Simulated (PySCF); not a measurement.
Gas-phase reaction: N2 + C2H6 ⇌ 2 CH2NH

Method: PySCF energies plus ideal-gas RRHO corrections (1 bar). † marks an energy on the PBE0/def2-TZVP geometry and frequencies; other levels use their own. MP2 and CCSD(T) freeze the core. 6-31G* has spherical d functions here. All species are closed-shell singlets. B3LYP is the form with VWN-RPA correlation. CH2NH: computed as isolated molecules; such fragments, hydroxides, amides, oligomers or adducts are transient or little studied in the gas. MP2 isn't extrapolated to the basis-set limit; its ΔH°(298 K) is 304.2 kJ in def2-SVP and 282.4 kJ in def2-TZVPP. CCSD(T) isn't extrapolated to the basis-set limit; its ΔH°(298 K) is 283.3 kJ in def2-SVP and 266.5 kJ in def2-TZVPP. The harmonic model lacks anharmonicity and excited electronic states, which grow with temperature; levels with a mode under 35 cm⁻¹ are left out. Internal rotation in C2H6 is treated as a harmonic vibration of one conformer, which makes the entropy rough.

```
level                ΔE electronic, kJ  ΔH°(298 K), kJ  ΔS°(298 K), J/K  ΔG°(600 K), kJ
-------------------  -----------------  --------------  ---------------  --------------
B3LYP/def2-TZVP†                   246             246               35             225
CCSD(T)/def2-SVP†                  284             283               35             263
CCSD(T)/def2-TZVPP†                267             267               35             246
HF/6-31G*                          304             305               35             285
MP2/def2-SVP†                      305             304               35             284
PBE0/def2-QZVP†                    247             247               35             226
PBE0/def2-SVP†                     256             255               35             234
r2SCAN/def2-TZVP†                  254             253               35             233
ωB97X-V/def2-TZVP†                 268             267               35             247
```
ΔH° is lowest at B3LYP/def2-TZVP† and highest at HF/6-31G*. No reference value is set beside these.
